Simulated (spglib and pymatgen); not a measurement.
## Re$_{2}$BiO$_{6}$ in C2/c

Space group C2/c (No. 15); a = 16.107 Å, b = 4.952 Å, c = 5.552 Å, α = γ = 90.00°, β = 92.31°

```
atom  site  symmetry       x       y       z
----  ----  --------  ------  ------  ------
Re      8f         1  0.1813  0.2352  0.3892
Bi      4e         2  0.0000  0.7256  0.2500
O       8f         1  0.2843  0.0201  0.3300
O       8f         1  0.1385  0.0267  0.1130
O       8f         1  0.0704  0.4038  0.4183
```

Q: Decompose the zone-centre vibrations into irreducible representations and say which are IR or Raman active.

A: Point group 2/m, 18 atoms in the primitive cell, 54 modes. Γ = 13Ag + 14Bg + 13Au + 14Bu. Acoustic: Au + 2Bu. IR active: 12Au + 12Bu. Raman active: 13Ag + 14Bg. Silent: none. (Labels as in phonopy's character tables, standard setting.)

Structure: Materials Project mp-1188946, relaxed with DFT. Worked out with spglib and pymatgen to 0.01 Å.
